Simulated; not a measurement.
## SiSO (1T monolayer (Janus)): the G0W0 gap against the k mesh

Aim: the G0W0 gap of SiSO (1T monolayer (Janus)) on a series of meshes, at fixed bands and cutoff.

Program: an electronic-structure code. Level of theory: G0W0 on PBEsol, plane waves, PAW; PAW set soft_1. Results are calculated unless marked as measured.

### Step 1. The structure

The cell holds 3 atoms: 1 Si, 1 O and 1 S. Its edges and angles: a = 2.982 Å, b = 2.982 Å, c = 27.700 Å, α = 90.0°, β = 90.0°, γ = 120.0°. Vacuum lies along c.

The structure was relaxed with PBEsol. The runs that relaxed it are not among those shown. The Coulomb interaction is cut off across the vacuum.

### Step 2. The 3×3×1 mesh

Now the one-shot GW correction: screening in the RPA, then the self-energy of the levels asked for. This step takes PAW set soft_1 files.

Input file input.yaml:

```yaml
crystal:
  lattice:
    - [2.9816107688, 0.0, 0.0]
    - [-1.4908053844, 2.58215067, 0.0]
    - [0.0, 0.0, 27.7]
  atoms:
    - { symbol: Si, position: [0.0, 0.0, 0.509127614] }
    - { symbol: O, position: [0.3333333333, 0.6666666667, 0.540403649] }
    - { symbol: S, position: [0.6666666667, 0.3333333333, 0.459596351] }
  periodic: [true, true, false]
kpoints:
  mp_grid: { grid: [3, 3, 1] }
hamiltonian:
  xc: pbesol
  pseudopotentials: { kind: paw, paw: { folder: soft_1 }, xc_functional: pbe }
scf:
  occupations: { method: fixed }
gw:
  n_empty_bands: 192
  ecut_chi: 54.0
  qp_bands: [v2, c2]
  qp_kpoints: band_edges
  screening: { model: contour_deformation }
```

Run with:

```console
dft run input.yaml --threads 4 --pin off --max-ram 17510MiB --backend cpu --events-out ev --progress --plain --runs-dir out
```

Numbers of over 12 decimals in the logs are rounded to 6 here.

What it wrote:

```text
Engine: dft, aarch64-unknown-linux-gnu
Pseudopotentials: kind: paw
Pseudopotential: Si, paw, valence charge 4, recommended cutoff 420 eV (normal), soft_1/Si.paw
Pseudopotential: O, paw, valence charge 6, recommended cutoff 420 eV (normal), soft_1/O.paw
Pseudopotential: S, paw, valence charge 6, recommended cutoff 420 eV (normal), soft_1/S.paw
Functional definition: PBEsol
  exchange = pbesol_x
  correlation = pbesol_c
Crystal: 3 atoms, lattice volume = 213.261 Å³
Basis set: ecut = 420 eV, 4077 PW (Γ)
Bands: 12, of which v1, the nominal top of the filled ones, is band 8 counted from 1 (7 counted from 0)
Symmetry: 6 space group operations
Space group: P3m1 (ITA 156), of the structure as read, at distance tolerance 6.0e-5 Å
k-points: 3 of 9 (time reversal used)
Non-local potential: Si, projectors of the file, l = 0: 2, l = 1: 2, l = 2: 1
Non-local potential: O, projectors of the file, l = 0: 2, l = 1: 2, l = 2: 1
Non-local potential: S, projectors of the file, l = 0: 2, l = 1: 2, l = 2: 1
PAW form: soft (Blöchl's): semilocal exchange-correlation on the pseudo side does not see the compensation charge
PAW frozen core: Si, regenerated for the run's functional, and the local potential with it (the file was generated under x = pbe(κ = 0.804, μ = 0.219515), c = pbe(β = 0.066725))
PAW frozen core: O, regenerated for the run's functional, and the local potential with it (the file was generated under x = pbe(κ = 0.804, μ = 0.219515), c = pbe(β = 0.066725))
PAW frozen core: S, regenerated for the run's functional, and the local potential with it (the file was generated under x = pbe(κ = 0.804, μ = 0.219515), c = pbe(β = 0.066725))
PAW one-centre angular grid: Si, 110 points (default); XC on 64 Gauss nodes
PAW one-centre angular grid: O, 110 points (default); XC on 64 Gauss nodes
PAW one-centre angular grid: S, 110 points (default); XC on 64 Gauss nodes
Initial density: superposition of atomic densities (neutral atoms: chi_scale 0, normalization atom)
Initial wavefunctions: pseudopotential atomic-orbital guess
Functional: x = pbesol(κ = 0.804, μ = 0.123457), c = pbesol(β = 0.046)
SCF iter   1: F=—  HF=-2069.216574 eV  |F-HF|=—  |Δ(HF+E_count)|=         —  Δρ=4.52e-2  dr2=4.51e0  ethr=3.10e-3  ⟨swp⟩=8.7  Hψ=327  notcnv=0  defer=6
preconditioner: auto → none  [insulator: Δε(μ)=2.019 eV  Ē_g=13.888 eV  n_scr=14 (ndim 8)  ℏωp=10.1 eV  f_vac=0.772  ε∞_Penn≈1.5]
SCF iter   2: F=—  HF=-2068.626594 eV  |F-HF|=—  |Δ(HF+E_count)|=   5.90e-1  Δρ=3.74e-2  dr2=4.43e0  ethr=3.10e-3  ⟨swp⟩=6.3  Hψ=163  notcnv=0  defer=6
SCF iter   3: F=—  HF=-2068.190225 eV  |F-HF|=—  |Δ(HF+E_count)|=   4.36e-1  Δρ=1.45e-2  dr2=1.87e0  ethr=3.10e-3  ⟨swp⟩=5.7  Hψ=149  notcnv=0  defer=6
SCF iter   4: F=—  HF=-2067.937019 eV  |F-HF|=—  |Δ(HF+E_count)|=   2.53e-1  Δρ=7.49e-3  dr2=1.44e-1  ethr=3.10e-3  ⟨swp⟩=4.3  Hψ=89  notcnv=0  defer=6
SCF iter   5: F=—  HF=-2067.919352 eV  |F-HF|=—  |Δ(HF+E_count)|=   1.77e-2  Δρ=2.66e-3  dr2=7.12e-3  ethr=9.00e-4  ⟨swp⟩=3.3  Hψ=83  notcnv=0  defer=6
SCF iter   6: F=—  HF=-2067.919105 eV  |F-HF|=—  |Δ(HF+E_count)|=   2.47e-4  Δρ=5.64e-4  dr2=4.94e-4  ethr=4.45e-5  ⟨swp⟩=3.7  Hψ=81  notcnv=0  defer=6
SCF iter   7: F=—  HF=-2067.919126 eV  |F-HF|=—  |Δ(HF+E_count)|=   2.10e-5  Δρ=1.21e-4  dr2=1.59e-5  ethr=3.09e-6  ⟨swp⟩=3.3  Hψ=77  notcnv=0  defer=6
SCF iter   8: F=—  HF=-2067.919133 eV  |F-HF|=—  |Δ(HF+E_count)|=   6.97e-6  Δρ=2.11e-5  dr2=8.31e-7  ethr=9.92e-8  ⟨swp⟩=3.7  Hψ=80  notcnv=0  defer=6
SCF iter   9: F=-2067.919133 eV  HF=-2067.919133 eV  |F-HF|=1.27e-8  |Δ(HF+E_count)|=   9.84e-8  Δρ=7.25e-6  dr2=6.50e-8  ethr=6.25e-10  ⟨swp⟩=16.0  Hψ=318  notcnv=0
SCF 1 converged in 9 iterations: F = -2067.919133 eV  dr2 = 6.50e-8
[...]
NSCF: frozen V_eff on 3 k-points
G₀W₀ screening: q 1/3
[... further progress lines ...]
NSCF: frozen V_eff on 1 k-points
SCF converged after 9 iterations
Free energy (F): -2067.919133 eV
Harris-Foulkes:  -2067.919133 eV  (|F-HF|=1.27e-8)
Internal energy: -2067.919133 eV  (E = F + TS)
E sigma→0 (E₀):  -2067.919133 eV
Fermi energy:    -5.284343 eV
--- Per-component energies (eV) ---
  E_band       = -213.284859
  E_kinetic    = 324.518622
  E_local      = -17494.571241  (includes V_loc(G=0)·N_el)
  E_nonlocal   = 107.073762
  E_hartree    = 8564.396818
  E_xc         = -217.356528
  E_vxc        = -224.843998  (∫ρ·V_xc dr)
  E_paw        = -1246.677150  (= ΣΔE_a)
  E_vpaw       = -54.254748  (= ΣTr[D̂ρ^β])
  E_aug_tail   = 0.000803  (compensation charges beyond the density's cutoff)
  E_ewald      = 7894.566984
  E_core_change = 0.128798  (= ΣΔE_core)
  E_smearing   = -0.000000  (= −TS)
  E_closure    = -0.000000  (closes the sum)
  Σ components = -2067.919133   (vs F -2067.919133, Δ=0.00e0)
--- Band table (eV) ---
  k-point 0: bands = [... 4 lower, -10.0643, -8.3732, -5.2843, -5.2843, -4.1365, -0.5638 (-0.5704°), 0.0016, 0.3686]
  k-point 1: bands = [... 4 lower, -10.9739, -9.9459, -7.8812, -6.6379, -3.1143, -0.5017, 0.2327, 2.0021]
  k-point 2: bands = [... 4 lower, -12.1226, -11.4466, -8.4160, -7.6287, -1.9444, 0.1368, 1.6153, 2.4629]
  ° read free of the cell's end (the report's vacuum.weakly_bound_levels)
--- G₀W₀: contour deformation, 6 samples at zero and on the imaginary axis and 1 off it, 9 q-points, 192 empty bands' worth ---
  eigenvalues of the whole cell's RPA ε∞ on this k-mesh (on a slab, of 1 + 4πα/V) = 1.1287, 2.8502, 2.8502; static W/v taken at q = 0 is 0.533769
  gw.qp_kpoints: band_edges: 2 of 3 stored k-points solved, in 1 pass; an edge of the gap read off the rows below is read off those points alone
    valence top: of the k-points left out ik 2 came nearest to being solved in a further pass, in band 8 (counted from 1, as in the quasiparticle table): it holds the edge there only if its correction is more favourable than any solved in that band by at least 2.344 eV; those differ by 0.034 eV
    conduction bottom: of the k-points left out ik 2 came nearest to being solved in a further pass, in band 9 (counted from 1, as in the quasiparticle table): it holds the edge there only if its correction is more favourable than any solved in that band by at least 2.192 eV; those differ by 0.245 eV
  `?` marks the rows in doubt; gw_qp.tsv's column doubts and the gw_qp event give each row's grounds
    ik  band        ε_KS         Σx   Σc(E_QP)       V_xc       Z   E_QP_lin       E_QP  E_QP is
     0     7     -5.2843   -19.5567     2.4666   -16.6947  0.7603    -5.6837    -5.6797  root
     0     8     -5.2843   -19.5567     2.4666   -16.6947  0.7603    -5.6837    -5.6797  root
     0     9     -4.1365    -9.3307    -3.9257   -14.0771  0.7824    -3.2916    -3.3158  root
     0    10     -0.5638    -1.2079    -1.4982    -2.7302  0.8889    -0.5397    -0.5397  root
     1     7     -7.8812   -21.6950     3.7401   -17.4279  0.7445    -8.4152    -8.4080  root
     1     8     -6.6379   -19.9029     2.8553   -16.6180  0.7508    -7.0728    -7.0675  root
     1     9     -3.1143    -9.4761    -4.0823   -14.6243  0.7716    -1.9646    -2.0483  root ?
     1    10     -0.5017    -8.3796    -4.4920   -13.9228  0.7700     0.6246     0.5496  root ?
```

Run time: 9.9 s. Hardware: 4 threads of Arm Neoverse V1, shared host; peak memory 0.97 GiB; 33 s of CPU time.

This step gave:

* bands summed: 200
* plane waves in the screening matrix: 183
* q-points in the mesh: 9
* G0W0 gap on the mesh: 2.364 eV
* k of the valence top: 0, 0, 0
* k of the conduction bottom: 0, 0, 0
* starting gap on the mesh: 1.148 eV
* Z at the valence top: 0.7603
* Z at the conduction bottom: 0.7824
* least direct G0W0 gap on the computed points: 2.364 eV

The gap on the mesh goes from 1.15 eV to 2.36 eV, a correction of +1.22 eV. Between the two edge states, bare exchange in place of the xc potential would open the gap by 7.61 eV, and correlation takes back 6.39 eV.

### Step 3. The 6×6×1 mesh

A second mesh at equal bands and cutoff isolates the sampling error.

input.yaml: that of step 2 with these lines changed.

```diff
@@ -11,3 +11,3 @@
 kpoints:
-  mp_grid: { grid: [3, 3, 1] }
+  mp_grid: { grid: [6, 6, 1] }
 hamiltonian:
```

What it wrote:

```text
[...]
Crystal: 3 atoms, lattice volume = 213.261 Å³
Basis set: ecut = 420 eV, 4077 PW (Γ)
Bands: 12, of which v1, the nominal top of the filled ones, is band 8 counted from 1 (7 counted from 0)
[... 1 set-up line left out ...]
[...]
k-points: 7 of 36 (time reversal used)
[...]
SCF iter   1: F=—  HF=-2069.638288 eV  |F-HF|=—  |Δ(HF+E_count)|=         —  Δρ=4.45e-2  dr2=4.37e0  ethr=3.10e-3  ⟨swp⟩=10.0  Hψ=777  notcnv=0  defer=15
[...]
SCF iter   9: F=-2068.401446 eV  HF=-2068.401446 eV  |F-HF|=9.68e-10  |Δ(HF+E_count)|=   2.89e-8  Δρ=3.80e-6  dr2=1.46e-8  ethr=6.25e-10  ⟨swp⟩=18.0  Hψ=838  notcnv=0
SCF 1 converged in 9 iterations: F = -2068.401446 eV  dr2 = 1.46e-8
[...]
NSCF: frozen V_eff on 7 k-points
G₀W₀ screening: q 1/7
[... further progress lines ...]
SCF converged after 9 iterations
Free energy (F): -2068.401446 eV
[...]
0     7     -5.3754   -19.0133     1.8073   -16.6807  0.7828    -5.9054    -5.9007  root
     0     8     -5.3754   -19.0133     1.8073   -16.6807  0.7828    -5.9054    -5.9007  root
     0     9     -4.1968    -9.4817    -3.5105   -14.1169  0.8047    -3.0322    -3.0722  root
     0    10     -0.5506    -1.2280    -1.3784    -2.7790  0.9050    -0.3780    -0.3780  root
     1     7     -7.7264   -19.8752     2.7055   -16.5192  0.7603    -8.3883    -8.3769  root
     1     8     -5.9118   -19.2023     1.9933   -16.6640  0.7791    -6.4622    -6.4567  root
     1     9     -3.0333   -10.3428    -3.6121   -15.3131  0.7939    -1.6580    -1.6751  root
     1    10     -0.5948    -7.7760    -3.7469   -12.8309  0.7934     0.7155     0.7134  root
[...]
6     7     -8.4943   -23.2424     4.2380   -18.1862  0.7464    -9.3337    -9.3125  root
     6     8     -7.7042   -19.8732     2.7118   -16.4062  0.7649    -8.4729    -8.4594  root
     6     9     -1.9998   -10.5694    -3.7413   -15.8254  0.7786    -0.4493    -0.4851  root
     6    10      0.0908    -8.2280    -3.9765   -13.5716  0.7800     1.4707     1.4580  root
[key lines of the parts left out:]
Fermi energy:    -5.375410 eV
```

Run time: 28 s. Hardware: 4 threads; peak memory 1.3 GiB.

This step gave:

```yaml
bands_summed: 200
plane_waves_in_the_screening_matrix: 183
q_points_in_the_mesh: 36
g0w0_gap_on_the_mesh: 2.828 eV
k_of_the_valence_top: 0, 0, 0
k_of_the_conduction_bottom: 0, 0, 0
starting_gap_on_the_mesh: 1.179 eV
z_at_the_valence_top: 0.7828
z_at_the_conduction_bottom: 0.8047
least_direct_g0w0_gap_on_the_computed_points: 2.828 eV
```

Against the run with 3×3×1 mesh, 192 empty bands, screening to 54 eV, PAW set soft_1 files, the gap moves by +0.46 eV, while the start moved by +0.03 eV.

### Step 4. The 9×9×1 mesh

input.yaml: that of step 3 with these lines changed.

```diff
@@ -11,3 +11,3 @@
 kpoints:
-  mp_grid: { grid: [6, 6, 1] }
+  mp_grid: { grid: [9, 9, 1] }
 hamiltonian:
```

What it wrote:

```text
[...]
Crystal: 3 atoms, lattice volume = 213.261 Å³
Basis set: ecut = 420 eV, 4077 PW (Γ)
Bands: 12, of which v1, the nominal top of the filled ones, is band 8 counted from 1 (7 counted from 0)
[... 1 set-up line left out ...]
[...]
k-points: 12 of 81 (time reversal used)
[...]
2     7     -8.0047   -22.4406     3.7605   -17.8110  0.7595    -8.8910    -8.8738  root
[...]
11     7     -8.4982   -23.2605     4.2078   -18.1910  0.7472    -9.3773    -9.3599  root
    11     8     -7.7119   -19.8762     2.6738   -16.4086  0.7694    -8.5184    -8.5057  root
    11     9     -2.0045   -10.5687    -3.7119   -15.8249  0.7828    -0.4120    -0.4601  root
    11    10      0.0858    -8.2257    -3.9549   -13.5734  0.7839     1.5044     1.4787  root
[key lines of the parts left out:]
SCF converged after 9 iterations
Free energy (F): -2068.417518 eV
Fermi energy:    -5.385986 eV
```

The job ended after 77 s (4 threads; peak memory 1.2 GiB).

Numbers from this step:

* bands summed: 200
* plane waves in the screening matrix: 183
* G0W0 gap on the mesh: 2.910 eV
* k of the valence top: 0, 0, 0
* k of the conduction bottom: 0, 0, 0
* starting gap on the mesh: 1.186 eV
* least direct G0W0 gap on the computed points: 2.910 eV

Against the run with 6×6×1 mesh, 192 empty bands, screening to 54 eV, PAW set soft_1 files, the gap moves by +0.08 eV.

### Step 5. The meshes together

Times are wall times on 4 threads of Arm Neoverse V1, shared host, good to a factor of about two.

```csv
mesh,points,irreducible,start (eV),G0W0 (eV),shift (eV),mean of 1 + 4πα/V (set by the cell height),time
3×3×1,9,3,1.148,2.364,+1.216,2.28,9.9 s
6×6×1,36,7,1.179,2.828,+1.650,1.83,28 s
9×9×1,81,12,1.186,2.910,+1.724,1.75,77 s
```

### Step 6. Summary of results

| Quantity | Value |
| --- | --- |
| 3×3×1 | 2.364 eV (shift +1.216) |
| 6×6×1 | 2.828 eV (shift +1.650) |
| 9×9×1 | 2.910 eV (shift +1.724) |
| settings | PBEsol start, 192 empty bands, 54 eV |

**Reading.** The shift is +1.22 eV on 3×3×1 and +1.72 eV on 9×9×1; the last step moves it by +0.074 eV. The mean of 1 + 4πα/V (set by the cell height) ranges from 1.75 to 2.28 and ends at 1.75; the coarsest mesh overstates it. From 9 to 81 points the time grows 7.8-fold. Bands and cutoff are modest here, so the values stand off the basis limit. The mesh in the plane is coarse for a sheet; gap and any exciton binding can still move on denser ones. The program marks a band-edge row as in doubt, so the gap is less sure than its digits.

[Paths, hosts, dates, memory and timing lines, banners, echoed tables and standing remarks are left out of the program output.]

[Logs are printed without paths, hosts, clocks, repeated set-up lines and the standing remarks that a program may print on its own settings, such as how far it seeks lower states.]

[Runs of the session that timed out or met a known fault of the program may be left out.]

[Cells called generated may have been cut or substituted from an entry of the Crystallography Open Database or the Materials Project.]

[Hosts, paths, dates, database ids (printed as entryN), source tags and the programs' standing remarks are cut or masked in the printed files.]
